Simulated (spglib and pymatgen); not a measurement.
Space group Cmmm (No. 65); a = 4.058 Å, b = 21.470 Å, c = 4.075 Å, α = β = γ = 90.00°

```tsv
atom	site	symmetry	x	y	z
Dy	4j	m2m	0.5000	0.3314	0.5000
Ni	4i	m2m	0.0000	0.3896	0.0000
Ge	4i	m2m	0.0000	0.2837	0.0000
Ge	4j	m2m	0.5000	0.0574	0.5000
Ge	4i	m2m	0.0000	0.0575	0.0000
```

**Question.** What layers does a cut along (001) meet, and what is the surface unit cell?

**Answer.** Surface mesh 4.058 Å × 10.925 Å, angle 100.7°, area 43.57 Å². The stacking repeats (up to a lateral shift) every 4.075 Å. Layers (atoms within 0.1 Å grouped), per mesh:

```json
[
 {"layer": "1", "height (Å)": "0.00", "atoms": "Ge4 Ni2", "gap to next (Å)": "2.04"},
 {"layer": "2", "height (Å)": "2.04", "atoms": "Dy2 Ge2", "gap to next (Å)": "2.04"}
]
```

Structure: Materials Project mp-1087478, relaxed with DFT. (spglib and pymatgen; tolerance 0.01 Å.)
